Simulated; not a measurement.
# OH on Ta(110): change of the work function, part 2 of 5

Aim: the work function of Ta(110) at several coverages of OH (top site), and the dipole that each adsorbate carries.

Plane-wave DFT, PBE, built-in PAW (the session's first sound run).

So far, work function, upper face (eV): step 2 (the clean slab) 4.76.

**3. The covered slab, k-mesh 6×6×1, coverage 0.25 ML**

System of this step: OH/Ta(110). The cell holds 18 atoms: 16 Ta, 1 O and 1 H. Cell: a = 5.733 Å, b = 5.733 Å, c = 28.275 Å, α = 90.0°, β = 90.0°, γ = 70.5°. Vacuum lies along c.

The clean slab as it ended is repeated in the plane and the adsorbate is set on one face; the cell's size fixes the coverage, and the k-mesh shrinks with it to keep the sampling density about even. Adsorbate and upper layers relax, since the dipole depends on the height.

The input, input.yaml:

```yaml
crystal:
  lattice:
    - [4.6810468914, -3.31, 0.0]
    - [4.6810468914, 3.31, 0.0]
    - [0.0, 0.0, 28.2749235356]
  atoms:
    - { symbol: Ta, position: [0.0, 0.0, 0.3183032481] }
    - { symbol: Ta, position: [0.25, 0.25, 0.4010806053] }
    - { symbol: Ta, position: [0.0, 0.0, 0.4840286351] }
    - { symbol: Ta, position: [0.25, 0.25, 0.5635708799] }
    - { symbol: Ta, position: [0.0, 0.5, 0.3183032481] }
    - { symbol: Ta, position: [0.25, 0.75, 0.4010806053] }
    - { symbol: Ta, position: [0.0, 0.5, 0.4840286351] }
    - { symbol: Ta, position: [0.25, 0.75, 0.5635708799] }
    - { symbol: Ta, position: [0.5, 0.0, 0.3183032481] }
    - { symbol: Ta, position: [0.75, 0.25, 0.4010806053] }
    - { symbol: Ta, position: [0.5, 0.0, 0.4840286351] }
    - { symbol: Ta, position: [0.75, 0.25, 0.5635708799] }
    - { symbol: Ta, position: [0.5, 0.5, 0.3183032481] }
    - { symbol: Ta, position: [0.75, 0.75, 0.4010806053] }
    - { symbol: Ta, position: [0.5, 0.5, 0.4840286351] }
    - { symbol: Ta, position: [0.75, 0.75, 0.5635708799] }
    - { symbol: O, position: [0.25, 0.25, 0.6470370649] }
    - { symbol: H, position: [0.25, 0.25, 0.6816967519] }
kpoints:
  mp_grid: { grid: [6, 6, 1] }
hamiltonian:
  xc: pbe
scf:
  occupations: { method: fermi_dirac, width: 0.1 }
  convergence: { dr2_threshold: 1.0e-08 }
efield:
  axis: 3
  dipole_correction: true
  ramp_position: 0.97
  ramp_width: 0.06
relax:
  f_tol: 0.02
  max_steps: 60
  constraints: [{ sites: [0, 1, 4, 5, 8, 9, 12, 13] }]
output:
  bader: true
  dos: { projected: true, e_range: [-8, 4] }
  write_potential: true
  write_density: true
  volumetric_format: npy
  elf: true
```

Started as:

```console
dft run input.yaml --threads 4 --pin off --max-ram 6144MiB --backend cpu --events-out ev --progress --plain --runs-dir out
```

Numbers of over 12 decimals in the logs are rounded to 6 here.

Output:

```text
[...]
Crystal: 18 atoms, lattice volume = 876.198 Å³
Basis set: ecut = 420 eV, 17179 PW (Γ), exchange–correlation on 80×80×384 points (8 copies of the dense FFT grid, shifted against one another)
Bands: 129, of which v1, the nominal top of the filled ones, is band 108 counted from 1 (107 counted from 0)
Symmetry: 4 space group operations
[...]
k-points: 13 of 36
[...]
SCF iter   1: F=—  HF=-159490.455099 eV  |F-HF|=—  |Δ(HF+E_count)|=         —  Δρ=8.51e-3  dr2=1.62e1  ethr=1.77e-3  p=0.059 e·Å  D=1.22e-2 V/Å  ΔV_dip=-0.35 eV  dr2_dipole=3.17e0  V_vac-E_F(+/−)=4.57/4.92 eV  ⟨swp⟩=10.3  Hψ=7918  notcnv=0
[...]
SCF iter  10: F=-159490.062797 eV  HF=-159490.062796 eV  |F-HF|=1.38e-8  |Δ(HF+E_count)|=   3.15e-8  Δρ=3.62e-7  dr2=2.28e-9  ethr=4.65e-12  p=0.092 e·Å  D=1.90e-2 V/Å  ΔV_dip=-0.54 eV  dr2_dipole=3.49e-10  V_vac-E_F(+/−)=4.26/4.79 eV  ⟨swp⟩=13.2  Hψ=12316  notcnv=0
SCF 1 converged in 10 iterations: F = -159490.062797 eV  dr2 = 2.28e-9
[...]
relax step   1: F+E_penalty+E_count = -159490.06279651 eV  Δ(F+E_penalty+E_count) = +0.000e0 eV  max|allowed force component| = 3.771e0 eV/Å  Δτ_max = 0.0000 Å  (10 SCF iters, accepted)
[...]
SCF iter  10: F=-159490.983865 eV  HF=-159490.983865 eV  |F-HF|=3.29e-8  |Δ(HF+E_count)|=   1.83e-7  Δρ=5.03e-7  dr2=5.89e-9  ethr=4.65e-12  p=0.203 e·Å  D=4.20e-2 V/Å  ΔV_dip=-1.19 eV  dr2_dipole=2.01e-11  V_vac-E_F(+/−)=3.61/4.80 eV  ⟨swp⟩=15.0  Hψ=12922  notcnv=0
SCF 2 converged in 10 iterations: F = -159490.983865 eV  dr2 = 5.89e-9
relax step   2: F+E_penalty+E_count = -159490.98386506 eV  Δ(F+E_penalty+E_count) = -9.211e-1 eV  max|allowed force component| = 3.035e0 eV/Å  Δτ_max = 0.1927 Å  (10 SCF iters, accepted)
[...]
SCF iter  10: F=-159491.259514 eV  HF=-159491.259514 eV  |F-HF|=1.69e-8  |Δ(HF+E_count)|=   3.62e-8  Δρ=4.06e-7  dr2=2.79e-9  ethr=4.65e-12  p=0.328 e·Å  D=6.78e-2 V/Å  ΔV_dip=-1.92 eV  dr2_dipole=4.75e-12  V_vac-E_F(+/−)=2.88/4.80 eV  ⟨swp⟩=15.1  Hψ=12667  notcnv=0
SCF 3 converged in 10 iterations: F = -159491.259514 eV  dr2 = 2.79e-9
relax step   3: F+E_penalty+E_count = -159491.25951414 eV  Δ(F+E_penalty+E_count) = -2.756e-1 eV  max|allowed force component| = 3.316e0 eV/Å  Δτ_max = 0.1950 Å  (10 SCF iters, accepted)
[...]
relax step   4: F+E_penalty+E_count = -159491.31353612 eV  Δ(F+E_penalty+E_count) = -5.402e-2 eV  max|allowed force component| = 3.046e-1 eV/Å  Δτ_max = 0.1944 Å  (9 SCF iters, accepted)
[...]
relax step   5: F+E_penalty+E_count = -159491.32948607 eV  Δ(F+E_penalty+E_count) = -1.595e-2 eV  max|allowed force component| = 9.137e-1 eV/Å  Δτ_max = 0.1769 Å  (10 SCF iters, accepted)
[...]
relax step   6: F+E_penalty+E_count = -159491.36427260 eV  Δ(F+E_penalty+E_count) = -3.479e-2 eV  max|allowed force component| = 2.397e-2 eV/Å  Δτ_max = 0.0760 Å  (9 SCF iters, accepted)
SCF iter   1: F=—  HF=-159491.364773 eV  |F-HF|=—  |Δ(HF+E_count)|=         —  Δρ=6.33e-4  dr2=3.33e-3  ethr=1.71e-5  p=0.285 e·Å  D=5.88e-2 V/Å  ΔV_dip=-1.66 eV  dr2_dipole=3.77e-5  V_vac-E_F(+/−)=3.13/4.80 eV  ⟨swp⟩=3.0  Hψ=2776  notcnv=0
[...]
SCF iter   7: F=-159491.364620 eV  HF=-159491.364620 eV  |F-HF|=8.00e-9  |Δ(HF+E_count)|=   2.62e-8  Δρ=4.21e-7  dr2=6.21e-9  ethr=4.65e-12  p=0.284 e·Å  D=5.87e-2 V/Å  ΔV_dip=-1.66 eV  dr2_dipole=8.33e-10  V_vac-E_F(+/−)=3.14/4.80 eV  ⟨swp⟩=12.3  Hψ=12644  notcnv=0
SCF 7 converged in 7 iterations: F = -159491.364620 eV  dr2 = 6.21e-9
relax step   7: F+E_penalty+E_count = -159491.36462039 eV  Δ(F+E_penalty+E_count) = -3.478e-4 eV  max|allowed force component| = 7.881e-3 eV/Å  Δτ_max = 0.0110 Å  (7 SCF iters, accepted)
NSCF: frozen V_eff on 13 k-points
the band table was solved once a step of the walk had ended and its energy, with any forces and stress, was formed, with the checks that follow a solve (7681 applications of the Hamiltonian). They found nothing against the state; the energy, forces and stress were not computed again (output.eigenvalues in the input reference)
WARN: The input density's exchange-correlation potential varies sharply where the density is thin. Do not read a vacuum level from v_tot or v_xc, or from such a field of the output density. On a cell that repeats whose density bears no net charge and no dipole along the vacuum's axis use v_es (v_loc + v_h of the components); under efield.dipole_correction with no amplitude use v_es + v_field, which holds any external [...]
SCF converged after 7 iterations
Free energy (F): -159491.364620 eV
[...]
Internal energy: -159490.630635 eV  (E = F + TS)
E sigma→0 (E₀):  -159490.997627 eV
Entropy (-TS):   -0.733986 eV (-40.777 meV/atom)
Fermi energy:    3.764105 eV
Dipole field:    D = 0.058735 V/Å  (p = 0.284407 e·Å, saw-weighted, corrected)
Work function:   Φ+ = 3.1367 eV   Φ− = 4.7975 eV
[...]
--- Forces (eV/Å), atoms counted from 1 ---
  atom   1  Ta     0.03823471     0.00000000     0.42404295
  atom   2  Ta     0.00000000     0.00000000    -0.20447261
  atom   3  Ta    -0.00279981     0.00000000    -0.00157506
  atom   4  Ta     0.00000000     0.00000000     0.00236791
  atom   5  Ta     0.00000000     0.05228165     0.40363804
  atom   6  Ta    -0.00000000     0.00000000    -0.45881045
  atom   7  Ta     0.00000000    -0.00062718     0.00288623
  atom   8  Ta     0.00000000     0.00000000     0.00017437
  atom   9  Ta     0.00000000    -0.05228165     0.40363804
  atom  10  Ta    -0.00000000     0.00000000    -0.45881045
  atom  11  Ta     0.00000000     0.00062718     0.00288623
  atom  12  Ta     0.00000000     0.00000000     0.00017437
  atom  13  Ta    -0.03823471     0.00000000     0.42404295
  atom  14  Ta     0.00000000     0.00000000    -0.54566095
  atom  15  Ta     0.00279981     0.00000000    -0.00157506
  atom  16  Ta     0.00000000     0.00000000     0.00788110
  atom  17  O      0.00000000     0.00000000    -0.00480774
  atom  18  H      0.00000000     0.00000000     0.00385852
  max |Σ_I F_I| component: 1.22e-4 eV/Å
--- Band table (eV; the first three rows and the last of 13) ---
  k-point 0: bands = [... 104 lower, 3.9695, 4.0485, 4.1443, 4.1559, 4.4182, 4.6390, 4.7966, 4.9187, ... 17 higher]
  k-point 1: bands = [... 104 lower, 3.7657, 3.8700, 3.9713, 4.1197, 4.3235, 4.4307, 4.5080, 4.5367, ... 17 higher]
  k-point 2: bands = [... 104 lower, 3.4634, 3.5124, 3.6356, 3.6787, 3.7341, 3.7708, 3.8505, 3.9251, ... 17 higher]
  k-point 12: bands = [... 104 lower, 3.8084, 3.8775, 3.8781, 3.9357, 3.9562, 4.0861, 4.0936, 4.0952, ... 17 higher]
--- Relaxed structure (7 steps of the walk, 7 accepted, 0 SCFs on fresh bases) ---
  F+E_penalty+E_count = -159491.36462039 eV   max|allowed force component| = 7.881e-3 eV/Å
  atoms:
    - { symbol: Ta, position: [0.0, 0.0, 0.318303] }
    - { symbol: Ta, position: [0.25, 0.25, 0.4010806053] }
    - { symbol: Ta, position: [0.000547151, 0.000547151, 0.483378] }
    - { symbol: Ta, position: [0.25, 0.25, 0.577628] }
    - { symbol: Ta, position: [0.0, 0.5, 0.318303] }
    - { symbol: Ta, position: [0.250000, 0.75, 0.4010806053] }
    - { symbol: Ta, position: [-0.000981866, 0.500982, 0.484816] }
    - { symbol: Ta, position: [0.250000, 0.75, 0.561521] }
    - { symbol: Ta, position: [0.5, 0.0, 0.318303] }
    - { symbol: Ta, position: [0.75, 0.250000, 0.4010806053] }
    - { symbol: Ta, position: [0.500982, -0.000981866, 0.484816] }
    - { symbol: Ta, position: [0.75, 0.250000, 0.561521] }
    - { symbol: Ta, position: [0.5, 0.5, 0.318303] }
    - { symbol: Ta, position: [0.75, 0.75, 0.4010806053] }
    - { symbol: Ta, position: [0.499453, 0.499453, 0.483378] }
    - { symbol: Ta, position: [0.75, 0.75, 0.562082] }
    - { symbol: O, position: [0.25, 0.25, 0.644732] }
    - { symbol: H, position: [0.25, 0.25, 0.678700] }
--- Bader charges: 18 sites ---
  site symbol  charge [e]  shift [e]
     0     Ta     -0.1013     0.0000
     1     Ta      0.1352     0.0000
     2     Ta      0.0511     0.0000
     3     Ta      0.5171     0.0019
     4     Ta     -0.1106     0.0000
     5     Ta      0.0991     0.0000
     6     Ta      0.1124     0.0000
     7     Ta     -0.0694     0.0000
     8     Ta     -0.1106     0.0000
     9     Ta      0.0991     0.0000
    10     Ta      0.1124     0.0000
    11     Ta     -0.0694     0.0000
    12     Ta     -0.1013     0.0000
    13     Ta      0.0875     0.0000
    14     Ta      0.0511     0.0000
    15     Ta     -0.0897     0.0000
    16      O     -1.2114     0.0008
    17      H      0.5984     0.0027
  estimated error of the sums over rays = 7.8e-4 e
```

It took 5.7 min on 4 threads of Arm Neoverse V2, shared host; peak memory 3.1 GiB.

This run has no spin polarisation although its electron count is odd.

Step by step:

```csv
step,energy less that of the first step (eV),largest force component (eV/Å)
1,0.0000,3.7713
2,-0.9211,3.0354
3,-1.1967,3.3158
4,-1.2507,0.3046
5,-1.2667,0.9137
6,-1.3015,0.0240
7,-1.3018,0.0079
```

Forces are held to the 4 operations that the run works with; a distortion that breaks them can't arise in this run.

The atoms that moved most (Å):

```csv
atom,dx,dy,dz,length
Ta4,0.000,0.000,0.397,0.397
H18,0.000,0.000,-0.085,0.085
O17,0.000,0.000,-0.065,0.065
Ta12,0.000,0.000,-0.058,0.058
Ta8,0.000,0.000,-0.058,0.058
Ta16,0.000,0.000,-0.042,0.042
Ta7,0.000,0.006,0.022,0.023
Ta11,0.000,-0.006,0.022,0.023
```

The relaxed structure:

```xyz
18
Lattice="4.6810 -3.3100 0.0000 4.6810 3.3100 0.0000 0.0000 0.0000 28.2749" Properties=species:S:1:pos:R:3
Ta    0.0000    0.0000    9.0000
Ta    2.3405    0.0000   11.3405
Ta    0.0051    0.0000   13.6675
Ta    2.3405    0.0000   16.3324
Ta    2.3405    1.6550    9.0000
Ta    4.6810    1.6550   11.3405
Ta    2.3405    1.6615   13.7081
Ta    4.6810    1.6550   15.8770
Ta    2.3405   -1.6550    9.0000
Ta    4.6810   -1.6550   11.3405
Ta    2.3405   -1.6615   13.7081
Ta    4.6810   -1.6550   15.8770
Ta    4.6810    0.0000    9.0000
Ta    7.0216    0.0000   11.3405
Ta    4.6759    0.0000   13.6675
Ta    7.0216    0.0000   15.8928
O     2.3405    0.0000   18.2297
H     2.3405    0.0000   19.1902
```

This step gave:

```
energy at zero smearing        : -159490.9976 eV
work function, upper face      : 3.137 eV
work function, lower face      : 4.797 eV
dipole along the normal        : 0.2844 e·Å
step between the vacuum levels : -1.661 eV
```

Running mean over 2.341 Å of the planar mean; the ramp of the sawtooth is left out. Table of electron's electrostatic potential energy less the Fermi level by z:

```csv
z (Å),electron's electrostatic potential energy less the Fermi level (eV)
4,4.80
5,4.78
6,4.60
7,2.94
8,-5.19
9,-10.1
10,-10.0
11,-9.99
12,-9.95
13,-9.95
14,-10.2
15,-10.3
16,-10.1
17,-5.48
18,1.48
19,2.65
20,3.02
21,3.13
22,3.14
23,3.14
24,3.14
25,3.14
```

The density of states has structure finer than the step of the table below, so its rows give means over 0.25 eV, whole bins alone (the curve runs from -8 to 1.98 eV). Peaks (eV: height): -4.510: 72.4, -1.470: 40.9, -1.260: 43.8, -0.960: 31.9, -0.720: 30.1, -0.360: 32.3, 1.080: 19.9.

The density of states by energy, zero at the Fermi level; means over each step:

```csv
energy (eV),density of states (states/eV a cell)
-7.75,0
-7.50,0.0814
-7.25,0.870
-7.00,0.854
-6.75,0.957
-6.50,0.950
-6.25,1.43
-6.00,2.35
-5.75,2.26
-5.50,2.68
-5.25,1.53
-5.00,3.10
-4.75,5.56
-4.50,20.8
-4.25,7.48
-4.00,9.06
-3.75,12.3
-3.50,8.35
-3.25,15.0
-3.00,18.0
-2.75,15.5
-2.50,10.1
-2.25,11.2
-2.00,7.86
-1.75,6.87
-1.50,30.1
-1.25,28.2
-1.00,25.7
-0.75,23.7
-0.50,25.2
-0.25,25.0
0.00,23.8
0.25,17.7
0.50,12.6
0.75,12.1
1.00,11.5
1.25,9.71
1.50,11.1
1.75,11.7
```

Projected DOS per atom over height of the atomic layer and energy from the Fermi level. Layers: Ta4 Ta4 Ta4 Ta3 Ta O H from below.

Values in states/eV, 22 rows by 7 columns, each cell a mean:
```
1.0 0.5 0.5 0.9 0.7 0.1 0.0
0.7 0.5 0.5 0.7 0.4 0.1 0.0
0.8 0.4 0.5 1.0 0.5 0.1 0.0
1.0 0.6 0.6 1.0 0.7 0.1 0.0
1.6 1.1 1.1 1.8 1.4 0.1 0.0
2.1 1.3 1.2 1.6 1.6 0.1 0.0
1.7 1.4 1.4 1.7 1.4 0.2 0.0
1.7 1.9 1.9 1.5 1.1 0.1 0.0
0.5 0.4 0.5 0.6 0.3 0.0 0.0
0.6 0.6 0.6 0.7 0.4 0.1 0.0
0.9 1.0 1.1 0.9 0.7 0.1 0.0
0.8 1.0 1.0 0.9 0.7 0.1 0.0
0.5 0.8 0.8 0.6 0.5 0.1 0.0
0.4 0.6 0.6 0.4 0.4 0.5 0.0
0.3 0.3 0.3 0.4 1.4 6.6 0.0
0.2 0.2 0.2 0.2 0.1 0.1 0.0
0.1 0.2 0.2 0.2 0.1 0.0 0.0
0.1 0.2 0.2 0.1 0.1 0.0 0.0
0.0 0.1 0.1 0.0 0.0 0.0 0.0
0.0 0.1 0.1 0.0 0.0 0.0 0.0
0.0 0.1 0.1 0.0 0.0 0.0 0.0
0.0 0.0 0.0 0.0 0.0 0.0 0.0
```
Columns: height of the atomic layer (Å) from 9 to 19.2 (not evenly spaced); rows upwards: energy from the Fermi level (eV) from -7.96 to 1.95.

Electrostatic potential energy in the ca plane at fractional y = 0.250, with atoms of Ta and O and H within 0.2 Å of it. With pseudopotentials it is smooth inside the atoms' cores, unlike the true potential.

Values in eV, 8 rows by 16 columns, each cell a mean:
```
  3  -2 -12   3   2   3 -10  -5   6   8   8   7   7   7   7   8
  4 -23 -50  -4   5   0 -45 -31   4   8   8   7   7   7   7   8
  4 -18 -42  -2   4   1 -38 -25   5   8   8   7   7   7   7   8
  3   1  -4   4   1   4  -2  -1   7   8   7   7   7   7   7   8
  3  -2 -12   3   2   5  -2 -12   3   5   6   7   7   7   7   8
  4 -23 -50  -4   5   5 -23 -50 -18 -33 -12   6   7   7   7   8
  4 -18 -42  -2   4   5 -18 -42 -11 -20  -4   6   7   7   7   8
  3   1  -4   4   1   5   1  -4   5   7   7   7   7   7   7   8
```
Columns run along c (16.0 Å, from fractional 0.33 to 0.89 of the cell; values clipped at the 3rd and 97th percentile), rows up along a (5.7 Å). Atoms in or near the plane, at fractional coordinates: Ta at (0.40, 0.25), Ta at (0.58, 0.25), Ta at (0.40, 0.75), Ta at (0.56, 0.75), O at (0.64, 0.25), H at (0.68, 0.25).

Valence density in the ca plane at fractional y = 0.250, with atoms of Ta and O and H within 0.2 Å of it. It is the smooth field of the valence electrons, not physical close to the nuclei.

Ten steps, logarithmic in the rise over the least value, from '0' (0.0 e/Å³) to '9' (6.1 e/Å³), each cell a mean:
```
33333444333333333444321100000000000000000000
33335776433333334677531100000000000000000000
33347998643333346899842100000000000000000000
33358999743333346999852100000000000000000000
33347998643333346899742100000000000000000000
33335776433333334677531100000000000000000000
33333444333333333444321100000000000000000000
33333343333333333334332111100000000000000000
33334565433333333346643344321000000000000000
33346887533333333478875577643100000000000000
33358999743333333589986799875200000000000000
33358999743333333589986799875200000000000000
33346887533333333478875577643100000000000000
33334555333333333345543344321000000000000000
33333333333333333334332111100000000000000000
```
Columns run along c (16.0 Å, from fractional 0.33 to 0.89 of the cell), rows up along a (5.7 Å). Atoms in or near the plane, at fractional coordinates: Ta at (0.40, 0.25), Ta at (0.58, 0.25), Ta at (0.40, 0.75), Ta at (0.56, 0.75), O at (0.64, 0.25), H at (0.68, 0.25).

ELF in the ca plane at fractional y = 0.250, with atoms of Ta and O and H within 0.2 Å of it. It is the smooth field of the valence electrons, not physical close to the nuclei.

Values, 8 rows by 16 columns, each cell a mean:
```
0.40 0.31 0.37 0.40 0.32 0.43 0.35 0.31 0.13 0.03 0.01 0.00 0.00 0.00 0.00 0.00
0.43 0.45 0.51 0.35 0.41 0.41 0.50 0.51 0.07 0.01 0.00 0.00 0.00 0.00 0.00 0.00
0.42 0.41 0.57 0.34 0.38 0.41 0.54 0.48 0.08 0.01 0.00 0.00 0.00 0.00 0.00 0.00
0.40 0.34 0.30 0.45 0.32 0.44 0.32 0.31 0.15 0.08 0.02 0.00 0.00 0.00 0.00 0.00
0.40 0.32 0.36 0.40 0.33 0.42 0.33 0.42 0.32 0.54 0.25 0.03 0.00 0.00 0.00 0.00
0.44 0.45 0.51 0.35 0.42 0.38 0.44 0.51 0.53 0.69 0.85 0.15 0.00 0.00 0.00 0.00
0.42 0.41 0.57 0.34 0.39 0.39 0.38 0.58 0.50 0.73 0.72 0.12 0.00 0.00 0.00 0.00
0.40 0.35 0.31 0.45 0.33 0.44 0.36 0.37 0.24 0.40 0.14 0.01 0.00 0.00 0.00 0.00
```
Columns run along c (16.0 Å, from fractional 0.33 to 0.89 of the cell), rows up along a (5.7 Å). Atoms in or near the plane, at fractional coordinates: Ta at (0.40, 0.25), Ta at (0.58, 0.25), Ta at (0.40, 0.75), Ta at (0.56, 0.75), O at (0.64, 0.25), H at (0.68, 0.25).

The relaxation took 7 steps and lowered the energy by 1.3 eV; the largest force on the free atoms ends at 0.0079 eV/Å.

By hand: a sheet of dipoles makes a step −p/(ε₀A) in the electron's potential. With e/ε₀ = 180.95 V·Å, p = 0.2844 e·Å and A = 30.99 Å², that is −180.95 × (0.2844) / 30.99 = -1.661 eV, and the two vacuum levels of the run differ by -1.661 eV.

The covered face has 3.14 eV, -1.63 eV against the clean one; the bare back face has moved by -0.02 eV, a measure of how thin the slab is.

[end of part 2 of 5]

[Logs are printed without paths, hosts, clocks, repeated set-up lines and the standing remarks that a program may print on its own settings, such as how far it seeks lower states.]

[Hosts, paths, dates, database ids (printed as entryN), source tags and the programs' standing remarks are cut or masked in the printed files.]

[Maps of the electrostatic potential energy from the program leave out the sawtooth potential of an applied field or a dipole correction, so their vacuum need not be flat; planar profiles and work functions include it.]

[The density of states shown here was stored with 400 of the rows of the run's finer table, so its peaks can read low, often by over a quarter, or be missed, and its means over a window can be off by a tenth or more.]
